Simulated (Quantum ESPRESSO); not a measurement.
Field gradients of CsPbI3 from PBE PAW (JTH datasets; density from pw.x of a modified build of Quantum ESPRESSO, gradients reconstructed from it by a script), 20 Ha, k-mesh 4×4×4 through Γ:

```yaml
crystal:
  lattice:
    - [6.27514, 0.00000, 0.00000]
    - [0.00000, 6.27514, 0.00000]
    - [0.00000, 0.00000, 6.27514]
  atoms:
    - { symbol: Cs, position: [0.50000, 0.50000, 0.50000] }
    - { symbol: Pb, position: [0.00000, 0.00000, 0.00000] }
    - { symbol: I, position: [0.00000, 0.00000, 0.50000] }
    - { symbol: I, position: [0.50000, 0.00000, 0.00000] }
    - { symbol: I, position: [0.00000, 0.50000, 0.00000] }
```
The geometry is a computed Materials Project entry, not a measured one. It is CsPbI3 in Pm-3m. Stability against distortions was not tested.

Vzz is the sum of three terms, each taken along its main axis: the smooth valence density, the ions (nucleus and frozen core) with the augmentation charges of all other spheres, and the all-electron minus smooth density in the atom's own sphere. The split hangs on the datasets.  Cores are frozen. I had no test against all-electron runs. Spin–orbit coupling is left out, a limit on I.

```
site               smooth valence density  ions and other spheres  own sphere  Vzz (a.u.)
-----------------  ----------------------  ----------------------  ----------  ----------
I (atoms 3, 4, 5)                  -0.072                   0.107         [?]         [?]
```

Question: Fill in the missing entries.

Answer: 
- I (atoms 3, 4, 5), own sphere: 3.321
- I (atoms 3, 4, 5), Vzz (a.u.): 3.357
